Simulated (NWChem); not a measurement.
C2H3ClF2Si; SMILES F[SiH](F)/C=C\Cl

```xyz
9

F     -0.6024    -2.5445     0.2969
Si     0.1136    -1.0787     0.2980
F      1.4590    -1.2152    -0.6116
C     -1.0986     0.1017    -0.4742
C     -0.9786     1.4422    -0.4579
Cl     0.3736     2.2698     0.2600
H      0.5246    -0.7476     1.6906
H     -2.0010    -0.3040    -0.9647
H     -1.7126     2.1399    -0.8933
```
Atoms are numbered in this order, from 1.

Program: NWChem. All runs use the structure optimised with PBE-D3(BJ)/def2-SVP. Vertical excitations in the gas phase; the lowest state need not have the same character in each row.

| level | lowest excitation, singlet (eV) | oscillator strength of that lowest state | lowest state with f > 0.02, singlet (eV) | oscillator strength of that bright state | orbital gap (eV) |
|---|---|---|---|---|---|
| PBE/def2-SVP, full TDDFT | 5.56 | 0.008 | 5.80 | 0.168 | 4.60 |
| B3LYP/def2-SVP, full TDDFT | 6.09 | 0.159 | 6.09 | 0.159 | 6.28 |
| PBE0/def2-SVP, full TDDFT | 6.20 | 0.183 | 6.20 | 0.183 | 6.73 |
